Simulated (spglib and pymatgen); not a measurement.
Space group Pnma (No. 62); a = 6.943 Å, b = 4.653 Å, c = 8.540 Å, α = β = γ = 90.00°

```json
[
 {"atom": "Lu", "site": "4c", "symmetry": ".m.", "x": "0.1442", "y": "0.7500", "z": "0.0786"},
 {"atom": "Lu", "site": "4c", "symmetry": ".m.", "x": "0.4891", "y": "0.2500", "z": "0.1673"},
 {"atom": "Pt", "site": "4c", "symmetry": ".m.", "x": "0.2415", "y": "0.7500", "z": "0.4045"}
]
```

Question: Generate every atomic position in the conventional cell.

Answer: 12 atoms, in fractional coordinates:

```tsv
atom	x	y	z
Lu	0.1442	0.7500	0.0786
Lu	0.3558	0.2500	0.5786
Lu	0.6442	0.7500	0.4214
Lu	0.8558	0.2500	0.9214
Lu	0.0109	0.7500	0.6673
Lu	0.4891	0.2500	0.1673
Lu	0.5109	0.7500	0.8327
Lu	0.9891	0.2500	0.3327
Pt	0.2415	0.7500	0.4045
Pt	0.2585	0.2500	0.9045
Pt	0.7415	0.7500	0.0955
Pt	0.7585	0.2500	0.5955
```

Structure: Materials Project mp-1102319, relaxed with DFT. (spglib and pymatgen; tolerance 0.01 Å.)
